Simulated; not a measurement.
# Converging the field response of a CsCaF3 (001), CaF2 faces film, part 2 of 3

Which settings does the induced dipole of a CsCaF3 (001), CaF2 faces film need, and which can be cut?

Plane-wave DFT, PBE, built-in PAW (the session's first sound run).

So far, equivalent conductor thickness p/(ε₀AE) (Å): step 2 (run, setting first choice) 6.68; step 6 (run, box 27 Å (run 3)) 7.14; step 7 (single point, box 27 Å (run 2)) 6.69; step 8 (single point, box 27 Å (run 3)) 6.68; step 9 (run, box 27 Å (run 4)) 6.68.

### 10. Single point, box 19 Å

The cell differs from the one that the last finished run ended in (c 27.040 → 19.040 Å).

input.yaml

```yaml
crystal:
  lattice:
    - [4.52, 0.0, 0.0]
    - [0.0, 4.52, 0.0]
    - [0.0, 0.0, 19.04]
  atoms:
    - { symbol: Ca, position: [0.5, 0.5, 0.262605042] }
    - { symbol: F, position: [0.0, 0.5, 0.262605042] }
    - { symbol: F, position: [0.5, 0.0, 0.262605042] }
    - { symbol: Cs, position: [0.0, 0.0, 0.381302521] }
    - { symbol: F, position: [0.5, 0.5, 0.381302521] }
    - { symbol: Ca, position: [0.5, 0.5, 0.5] }
    - { symbol: F, position: [0.0, 0.5, 0.5] }
    - { symbol: F, position: [0.5, 0.0, 0.5] }
    - { symbol: Cs, position: [0.0, 0.0, 0.618697479] }
    - { symbol: F, position: [0.5, 0.5, 0.618697479] }
    - { symbol: Ca, position: [0.5, 0.5, 0.737394958] }
    - { symbol: F, position: [0.0, 0.5, 0.737394958] }
    - { symbol: F, position: [0.5, 0.0, 0.737394958] }
kpoints:
  mp_grid: { grid: [6, 6, 1] }
hamiltonian:
  xc: pbe
scf:
  occupations: { method: fixed }
  convergence: { dr2_threshold: 1.0e-10 }
efield:
  axis: 3
  dipole_correction: true
  ramp_position: 0.97
  ramp_width: 0.06
  amplitude: 0.1
output:
  write_potential: true
  write_density: true
  volumetric_format: npy
```

Command:

```sh
$ dft run input.yaml --threads 4 --pin off --max-ram 6144MiB --backend cpu --events-out ev --progress --plain --runs-dir out
```

Numbers of over 12 decimals in the logs are rounded to 6 here.

What it wrote:

```text
[...]
Crystal: 13 atoms, lattice volume = 388.995 Å³
Basis set: ecut = 420 eV, 7607 PW (Γ)
Bands: 65, of which v1, the nominal top of the filled ones, is band 52 counted from 1 (51 counted from 0)
Symmetry: 8 space group operations
k-points: 10 of 36
[...]
k-point 0: bands = [... 48 lower, -1.4261, -1.3514, -1.1207, -1.1207, 4.3089, 5.0262, 6.1420, 6.9455, ... 9 higher]
  k-point 1: bands = [... 48 lower, -1.3874, -1.3504, -1.2046, -1.1739, 4.5105, 5.2255, 6.4768, 6.9797, ... 9 higher]
  k-point 2: bands = [... 48 lower, -1.3613, -1.3516, -1.3006, -1.2340, 5.0640, 5.7616, 6.8994, 7.0513, ... 9 higher]
  k-point 9: bands = [... 48 lower, -1.3154, -1.3154, -1.2432, -0.8621, 6.5335, 7.0666, 7.2970, 7.2970, ... 9 higher]
[key lines of the parts left out:]
SCF converged after 13 iterations
Free energy (F): -23281.977012 eV
Fermi energy:    -0.862136 eV
Dipole field:    D = 0.035058 V/Å  (p = 0.075365 e·Å, saw-weighted, corrected)
```

Wall time 5 s (4 threads of Intel Xeon 6975P-C (Granite Rapids), shared host); peak memory 0.96 GiB; 19 s of CPU time.

The dipole corresponds to a conductor 6.675 Å thick, -0.01 % from the first choice, at 0.74 times its CPU time.

### 11. Run, box 23 Å

The cell differs from the one that the last finished run ended in (c 19.040 → 23.040 Å).

input.yaml, the sections that differ from step 10:

```yaml
crystal:
  lattice:
    - [4.52, 0.0, 0.0]
    - [0.0, 4.52, 0.0]
    - [0.0, 0.0, 23.04]
  atoms:
    - { symbol: Ca, position: [0.5, 0.5, 0.3038194444] }
    - { symbol: F, position: [0.0, 0.5, 0.3038194444] }
    - { symbol: F, position: [0.5, 0.0, 0.3038194444] }
    - { symbol: Cs, position: [0.0, 0.0, 0.4019097222] }
    - { symbol: F, position: [0.5, 0.5, 0.4019097222] }
    - { symbol: Ca, position: [0.5, 0.5, 0.5] }
    - { symbol: F, position: [0.0, 0.5, 0.5] }
    - { symbol: F, position: [0.5, 0.0, 0.5] }
    - { symbol: Cs, position: [0.0, 0.0, 0.5980902778] }
    - { symbol: F, position: [0.5, 0.5, 0.5980902778] }
    - { symbol: Ca, position: [0.5, 0.5, 0.6961805556] }
    - { symbol: F, position: [0.0, 0.5, 0.6961805556] }
    - { symbol: F, position: [0.5, 0.0, 0.6961805556] }
# kpoints, hamiltonian, scf, efield, output: as in step 10
```

What it wrote:

```text
[...]
Crystal: 13 atoms, lattice volume = 470.716 Å³
Basis set: ecut = 420 eV, 9213 PW (Γ)
Bands: 65, of which v1, the nominal top of the filled ones, is band 52 counted from 1 (51 counted from 0)
Symmetry: 8 space group operations
k-points: 10 of 36
[...]
k-point 0: bands = [... 48 lower, -2.3777, -2.3031, -2.0723, -2.0723, 3.3351, 4.0387, 4.7406, 5.5461, ... 9 higher]
  k-point 1: bands = [... 48 lower, -2.3390, -2.3020, -2.1562, -2.1255, 3.5355, 4.2425, 4.9703, 5.8436, ... 9 higher]
  k-point 2: bands = [... 48 lower, -2.3130, -2.3031, -2.2522, -2.1856, 4.0910, 4.7898, 5.5584, 5.9829, ... 9 higher]
  k-point 9: bands = [... 48 lower, -2.2669, -2.2669, -2.1950, -1.8139, 5.5829, 6.1134, 6.3420, 6.3420, ... 9 higher]
[key lines of the parts left out:]
SCF converged after 12 iterations
Free energy (F): -23281.977404 eV
Fermi energy:    -1.813876 eV
Dipole field:    D = 0.028978 V/Å  (p = 0.075382 e·Å, saw-weighted, corrected)
```

The job ended after 5.7 s (4 threads; peak memory 1.1 GiB; 22 s of CPU time).

The dipole corresponds to a conductor 6.677 Å thick, +0.01 % from the first choice, at 0.86 times its CPU time.

### 12. Run, box 35 Å

The cell differs from the one that the last finished run ended in (c 23.040 → 35.040 Å).

input.yaml, the sections that differ from step 11:

```yaml
crystal:
  lattice:
    - [4.52, 0.0, 0.0]
    - [0.0, 4.52, 0.0]
    - [0.0, 0.0, 35.04]
  atoms:
    - { symbol: Ca, position: [0.5, 0.5, 0.3710045662] }
    - { symbol: F, position: [0.0, 0.5, 0.3710045662] }
    - { symbol: F, position: [0.5, 0.0, 0.3710045662] }
    - { symbol: Cs, position: [0.0, 0.0, 0.4355022831] }
    - { symbol: F, position: [0.5, 0.5, 0.4355022831] }
    - { symbol: Ca, position: [0.5, 0.5, 0.5] }
    - { symbol: F, position: [0.0, 0.5, 0.5] }
    - { symbol: F, position: [0.5, 0.0, 0.5] }
    - { symbol: Cs, position: [0.0, 0.0, 0.5644977169] }
    - { symbol: F, position: [0.5, 0.5, 0.5644977169] }
    - { symbol: Ca, position: [0.5, 0.5, 0.6289954338] }
    - { symbol: F, position: [0.0, 0.5, 0.6289954338] }
    - { symbol: F, position: [0.5, 0.0, 0.6289954338] }
# kpoints, hamiltonian, scf, efield, output: as in step 11
```

What it wrote:

```text
[...]
Crystal: 13 atoms, lattice volume = 715.881 Å³
Basis set: ecut = 420 eV, 14053 PW (Γ)
Bands: 65, of which v1, the nominal top of the filled ones, is band 52 counted from 1 (51 counted from 0)
Symmetry: 8 space group operations
k-points: 10 of 36
[...]
k-point 0: bands = [... 48 lower, -3.9291, -3.8545, -3.6236, -3.6236, 1.7650, 2.4323, 2.4928, 3.3084, ... 9 higher]
  k-point 1: bands = [... 48 lower, -3.8901, -3.8532, -3.7075, -3.6768, 1.9654, 2.6383, 2.6974, 3.5241, ... 9 higher]
  k-point 2: bands = [... 48 lower, -3.8642, -3.8541, -3.8035, -3.7368, 2.5244, 3.2403, 3.2463, 4.1150, ... 9 higher]
  k-point 9: bands = [... 48 lower, -3.8178, -3.8178, -3.7462, -3.3651, 4.0300, 4.5610, 4.7901, 4.7901, ... 9 higher]
[key lines of the parts left out:]
SCF converged after 12 iterations
Free energy (F): -23281.977088 eV
Fermi energy:    -3.365116 eV
Dipole field:    D = 0.019052 V/Å  (p = 0.075374 e·Å, saw-weighted, corrected)
```

The job ended after 9.4 s (4 threads; peak memory 1.5 GiB).

The dipole corresponds to a conductor 6.676 Å thick, -0.00 % from the first choice, at 1.4 times its CPU time.

### 13. Single point, box 27 Å (run 4)

input.yaml

```yaml
crystal:
  lattice:
    - [4.52, 0.0, 0.0]
    - [0.0, 4.52, 0.0]
    - [0.0, 0.0, 27.04]
  atoms:
    - { symbol: Ca, position: [0.5, 0.5, 0.3328402367] }
    - { symbol: F, position: [0.0, 0.5, 0.3328402367] }
    - { symbol: F, position: [0.5, 0.0, 0.3328402367] }
    - { symbol: Cs, position: [0.0, 0.0, 0.4164201183] }
    - { symbol: F, position: [0.5, 0.5, 0.4164201183] }
    - { symbol: Ca, position: [0.5, 0.5, 0.5] }
    - { symbol: F, position: [0.0, 0.5, 0.5] }
    - { symbol: F, position: [0.5, 0.0, 0.5] }
    - { symbol: Cs, position: [0.0, 0.0, 0.5835798817] }
    - { symbol: F, position: [0.5, 0.5, 0.5835798817] }
    - { symbol: Ca, position: [0.5, 0.5, 0.6671597633] }
    - { symbol: F, position: [0.0, 0.5, 0.6671597633] }
    - { symbol: F, position: [0.5, 0.0, 0.6671597633] }
kpoints:
  mp_grid: { grid: [6, 6, 1] }
hamiltonian:
  xc: pbe
scf:
  occupations: { method: fixed }
  convergence: { dr2_threshold: 1.0e-10 }
efield:
  axis: 3
  dipole_correction: true
  ramp_position: 0.97
  ramp_width: 0.06
  amplitude: 0.005
output:
  write_potential: true
  write_density: true
  volumetric_format: npy
```

What it wrote:

```text
[...]
Crystal: 13 atoms, lattice volume = 552.438 Å³
Basis set: ecut = 420 eV, 10795 PW (Γ)
Bands: 65, of which v1, the nominal top of the filled ones, is band 52 counted from 1 (51 counted from 0)
Symmetry: 8 space group operations
k-points: 10 of 36
[...]
k-point 0: bands = [... 48 lower, -2.9374, -2.9374, -2.9088, -2.9088, 2.9940, 3.0536, 4.0148, 4.6618, ... 9 higher]
  k-point 1: bands = [... 48 lower, -3.0349, -2.9913, -2.9704, -2.9600, 3.2008, 3.2507, 4.2287, 4.8716, ... 9 higher]
  k-point 2: bands = [... 48 lower, -3.0815, -3.0521, -3.0206, -3.0087, 3.7562, 3.7973, 4.8355, 5.4237, ... 9 higher]
  k-point 9: bands = [... 48 lower, -3.0140, -2.9403, -2.6837, -2.6647, 5.1554, 5.2141, 5.8695, 5.8695, ... 9 higher]
[key lines of the parts left out:]
SCF converged after 12 iterations
Free energy (F): -23281.973468 eV
Fermi energy:    -2.664672 eV
Dipole field:    D = 0.001234 V/Å  (p = 0.003769 e·Å, saw-weighted, corrected)
```

Wall time 6.7 s (4 threads); peak memory 1.2 GiB.

The dipole corresponds to a conductor 6.676 Å thick, -0.01 % from the first choice, at 1.0 times its CPU time.

### 14. Single point, box 27 Å (run 5)

Edit input.yaml of step 13 so:

```diff
@@ -31,3 +31,3 @@
   ramp_width: 0.06
-  amplitude: 0.005
+  amplitude: 0.03
 output:
```

What it wrote:

```text
[...]
Crystal: 13 atoms, lattice volume = 552.438 Å³
Basis set: ecut = 420 eV, 10795 PW (Γ)
Bands: 65, of which v1, the nominal top of the filled ones, is band 52 counted from 1 (51 counted from 0)
Symmetry: 8 space group operations
k-points: 10 of 36
[...]
k-point 0: bands = [... 48 lower, -2.9752, -2.9752, -2.8688, -2.8688, 2.9126, 3.1327, 3.9736, 4.6933, ... 9 higher]
  k-point 1: bands = [... 48 lower, -3.0559, -3.0274, -2.9437, -2.9213, 3.1151, 3.3343, 4.1866, 4.9036, ... 9 higher]
  k-point 2: bands = [... 48 lower, -3.0697, -3.0461, -3.0259, -2.9726, 3.6685, 3.8832, 4.7910, 5.4351, ... 9 higher]
  k-point 9: bands = [... 48 lower, -3.0045, -2.9404, -2.7314, -2.6171, 5.1004, 5.2677, 5.8199, 5.8199, ... 9 higher]
[key lines of the parts left out:]
SCF converged after 12 iterations
Free energy (F): -23281.973798 eV
Fermi energy:    -2.617058 eV
Dipole field:    D = 0.007406 V/Å  (p = 0.022611 e·Å, saw-weighted, corrected)
```

Wall time 6.6 s (4 threads); peak memory 1.2 GiB.

The dipole corresponds to a conductor 6.676 Å thick, -0.01 % from the first choice, at 0.99 times its CPU time.

### 15. Single point, box 27 Å (run 6)

Edit input.yaml of step 14 so:

```diff
@@ -31,3 +31,3 @@
   ramp_width: 0.06
-  amplitude: 0.03
+  amplitude: 0.3
 output:
```

What it wrote:

```text
[...]
Crystal: 13 atoms, lattice volume = 552.438 Å³
Basis set: ecut = 420 eV, 10795 PW (Γ)
Bands: 65, of which v1, the nominal top of the filled ones, is band 52 counted from 1 (51 counted from 0)
Symmetry: 8 space group operations
k-points: 10 of 36
[...]
k-point 0: bands = [... 48 lower, -2.7190, -2.5947, -2.3726, -2.3726, 1.7758, 2.5452, 3.9808, 4.2536, ... 9 higher]
  k-point 1: bands = [... 48 lower, -2.6759, -2.6011, -2.4611, -2.4265, 1.9761, 2.7470, 4.2121, 4.4842, ... 9 higher]
  k-point 2: bands = [... 48 lower, -2.6681, -2.6115, -2.5545, -2.5015, 2.5580, 3.3231, 4.6791, 4.7728, ... 9 higher]
  k-point 9: bands = [... 48 lower, -2.9442, -2.6481, -2.6481, -2.1060, 4.3310, 5.1466, 5.1466, 5.5509, ... 9 higher]
[key lines of the parts left out:]
SCF converged after 12 iterations
Free energy (F): -23282.007385 eV
Fermi energy:    -2.105985 eV
Dipole field:    D = 0.074102 V/Å  (p = 0.226230 e·Å, saw-weighted, corrected)
```

Run time: 7.2 s. Hardware: 4 threads; peak memory 1.2 GiB.

The dipole corresponds to a conductor 6.679 Å thick, +0.05 % from the first choice, at 1.1 times its CPU time.

### 16. Single point, box 27 Å (run 7)

Edit input.yaml of step 15 so:

```diff
@@ -25,3 +25,3 @@
   occupations: { method: fixed }
-  convergence: { dr2_threshold: 1.0e-10 }
+  convergence: { dr2_threshold: 0.0001 }
 efield:
@@ -31,3 +31,3 @@
   ramp_width: 0.06
-  amplitude: 0.3
+  amplitude: 0.1
 output:
```

What it wrote:

```text
[...]
Crystal: 13 atoms, lattice volume = 552.438 Å³
Basis set: ecut = 420 eV, 10795 PW (Γ)
Bands: 65, of which v1, the nominal top of the filled ones, is band 52 counted from 1 (51 counted from 0)
Symmetry: 8 space group operations
k-points: 10 of 36
[...]
k-point 0: bands = [... 48 lower, -3.0480, -2.9734, -2.7425, -2.7425, 2.6518, 3.3713, 3.6750, 4.6993, ... 9 higher]
  k-point 1: bands = [... 48 lower, -3.0093, -2.9723, -2.8265, -2.7958, 2.8521, 3.5766, 3.8839, 5.0030, ... 9 higher]
  k-point 2: bands = [... 48 lower, -2.9832, -2.9733, -2.9224, -2.8558, 3.4097, 4.1243, 4.4792, 5.2892, ... 9 higher]
  k-point 9: bands = [... 48 lower, -2.9371, -2.9371, -2.8651, -2.4841, 4.9122, 5.4431, 5.6711, 5.6711, ... 9 higher]
[key lines of the parts left out:]
SCF converged after 8 iterations
Free energy (F): -23281.977227 eV
Fermi energy:    -2.484133 eV
Dipole field:    D = 0.024686 V/Å  (p = 0.075365 e·Å, saw-weighted, corrected)
```

Wall time 6.4 s (4 threads); peak memory 1.2 GiB; 24 s of CPU time.

The dipole corresponds to a conductor 6.675 Å thick, -0.01 % from the first choice, at 0.96 times its CPU time.

### 17. Single point, box 27 Å (run 8)

Edit input.yaml of step 16 so:

```diff
@@ -25,3 +25,3 @@
   occupations: { method: fixed }
-  convergence: { dr2_threshold: 0.0001 }
+  convergence: { dr2_threshold: 1.0e-06 }
 efield:
```

What it wrote:

```text
[...]
Crystal: 13 atoms, lattice volume = 552.438 Å³
Basis set: ecut = 420 eV, 10795 PW (Γ)
Bands: 65, of which v1, the nominal top of the filled ones, is band 52 counted from 1 (51 counted from 0)
Symmetry: 8 space group operations
k-points: 10 of 36
[...]
k-point 0: bands = [... 48 lower, -3.0480, -2.9734, -2.7425, -2.7425, 2.6518, 3.3713, 3.6750, 4.6993, ... 9 higher]
  k-point 1: bands = [... 48 lower, -3.0093, -2.9723, -2.8265, -2.7958, 2.8521, 3.5766, 3.8839, 5.0031, ... 9 higher]
  k-point 2: bands = [... 48 lower, -2.9832, -2.9733, -2.9224, -2.8559, 3.4097, 4.1243, 4.4792, 5.2892, ... 9 higher]
  k-point 9: bands = [... 48 lower, -2.9371, -2.9371, -2.8651, -2.4842, 4.9122, 5.4431, 5.6711, 5.6711, ... 9 higher]
[key lines of the parts left out:]
SCF converged after 8 iterations
Free energy (F): -23281.977227 eV
Fermi energy:    -2.484152 eV
Dipole field:    D = 0.024685 V/Å  (p = 0.075364 e·Å, saw-weighted, corrected)
```

It took 6.3 s on 4 threads; peak memory 1.2 GiB.

The dipole corresponds to a conductor 6.675 Å thick, -0.02 % from the first choice, at 0.95 times its CPU time.

### 18. Single point, box 27 Å (run 9)

Edit input.yaml of step 17 so:

```diff
@@ -25,3 +25,3 @@
   occupations: { method: fixed }
-  convergence: { dr2_threshold: 1.0e-06 }
+  convergence: { dr2_threshold: 1.0e-08 }
 efield:
```

What it wrote:

```text
[...]
Crystal: 13 atoms, lattice volume = 552.438 Å³
Basis set: ecut = 420 eV, 10795 PW (Γ)
Bands: 65, of which v1, the nominal top of the filled ones, is band 52 counted from 1 (51 counted from 0)
Symmetry: 8 space group operations
k-points: 10 of 36
[...]
k-point 0: bands = [... 48 lower, -3.0478, -2.9732, -2.7424, -2.7424, 2.6508, 3.3706, 3.6743, 4.6994, ... 9 higher]
  k-point 1: bands = [... 48 lower, -3.0090, -2.9721, -2.8264, -2.7957, 2.8511, 3.5759, 3.8832, 5.0028, ... 9 higher]
  k-point 2: bands = [... 48 lower, -2.9830, -2.9730, -2.9223, -2.8557, 3.4087, 4.1236, 4.4785, 5.2888, ... 9 higher]
  k-point 9: bands = [... 48 lower, -2.9367, -2.9367, -2.8651, -2.4840, 4.9115, 5.4427, 5.6709, 5.6709, ... 9 higher]
[key lines of the parts left out:]
SCF converged after 11 iterations
Free energy (F): -23281.977228 eV
Fermi energy:    -2.483988 eV
Dipole field:    D = 0.024689 V/Å  (p = 0.075376 e·Å, saw-weighted, corrected)
```

Wall time 6.6 s (4 threads); peak memory 1.2 GiB; 25 s of CPU time.

The dipole corresponds to a conductor 6.676 Å thick, +0.00 % from the first choice, at 0.99 times its CPU time.

### 19. Run, box 27 Å (run 5)

This step: plane-wave DFT, LDA, built-in PAW.

Edit input.yaml of step 18 so:

```diff
@@ -22,6 +22,6 @@
 hamiltonian:
-  xc: pbe
+  xc: lda
 scf:
   occupations: { method: fixed }
-  convergence: { dr2_threshold: 1.0e-08 }
+  convergence: { dr2_threshold: 1.0e-10 }
 efield:
```

What it wrote:

```text
[...]
Crystal: 13 atoms, lattice volume = 552.438 Å³
Basis set: ecut = 420 eV, 10795 PW (Γ)
Bands: 65, of which v1, the nominal top of the filled ones, is band 52 counted from 1 (51 counted from 0)
Symmetry: 8 space group operations
k-points: 10 of 36
[...]
k-point 0: bands = [... 48 lower, -3.4354, -3.3724, -3.1355, -3.1355, 2.5271, 3.1695, 3.5829, 4.1724, ... 9 higher]
  k-point 1: bands = [... 48 lower, -3.3952, -3.3702, -3.2220, -3.1913, 2.7388, 3.3983, 3.8047, 4.4758, ... 9 higher]
  k-point 2: bands = [... 48 lower, -3.3730, -3.3648, -3.3235, -3.2475, 3.3001, 3.9653, 4.4175, 4.9359, ... 9 higher]
  k-point 9: bands = [... 48 lower, -3.3293, -3.3293, -3.2466, -2.8719, 4.6748, 5.1372, 5.2495, 5.2495, ... 9 higher]
[key lines of the parts left out:]
SCF converged after 12 iterations
Free energy (F): -22700.803609 eV
Fermi energy:    -2.871897 eV
Dipole field:    D = 0.024893 V/Å  (p = 0.075996 e·Å, saw-weighted, corrected)
```

Elapsed: 6.8 s, on 4 threads; peak memory 1.2 GiB; 26 s of CPU time.

The dipole corresponds to a conductor 6.731 Å thick, +0.82 % from the first choice, at 1.0 times its CPU time.

(Continued in part 3 of 3.)

[Logs are printed without paths, hosts, clocks, repeated set-up lines and the standing remarks that a program may print on its own settings, such as how far it seeks lower states.]

[Hosts, paths, dates, database ids (printed as entryN), source tags and the programs' standing remarks are cut or masked in the printed files.]

[Maps of the electrostatic potential energy from the program leave out the sawtooth potential of an applied field or a dipole correction, so their vacuum need not be flat; planar profiles and work functions include it.]
